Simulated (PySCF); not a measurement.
Gas-phase reaction: ZrCl3OH + HCl → ZrCl4 + H2O

Method: PySCF energies (xtb for GFN2) plus ideal-gas RRHO corrections (1 bar). † marks an energy on the PBE0/def2-TZVP geometry and frequencies; other levels use their own. MP2 and CCSD(T) freeze the core. All species are closed-shell singlets. Zr: scalar-relativistic def2 core potential, no spin-orbit coupling. ZrCl3OH: computed as isolated molecules; such fragments, hydroxides, amides, oligomers or adducts are transient or little studied in the gas. MP2 isn't extrapolated to the basis-set limit; its ΔH°(298 K) is 5.5 kJ in def2-SVP and -12.6 kJ in def2-TZVPP. CCSD(T) isn't extrapolated to the basis-set limit; its ΔH°(298 K) is 6.3 kJ in def2-SVP and -7.9 kJ in def2-TZVPP. The harmonic model lacks anharmonicity and excited electronic states, which grow with temperature; levels with a mode under 35 cm⁻¹ are left out. Soft modes under 120 cm⁻¹ make the harmonic entropy rough for ZrCl3OH, ZrCl4.

```
level              ΔE electronic, kJ  ΔH°(298 K), kJ  ΔS°(298 K), J/K  ΔG°(1800 K), kJ
-----------------  -----------------  --------------  ---------------  ---------------
CCSD(T)/def2-SVP†                 -3               6              -13               44
GFN2-xTB                         -38             -27              -12                8
HF/def2-TZVP†                    -11              -3              -13               35
MP2/def2-TZVPP†                  -22             -13              -13               25
PBE/def2-SVP                      -2               6              -10               37
PBE/def2-TZVP†                   -18              -9              -13               28
PBE0/def2-SVP†                    -6               3              -13               40
```
ΔH° is lowest at GFN2-xTB and highest at CCSD(T)/def2-SVP†. No reference value is set beside these.
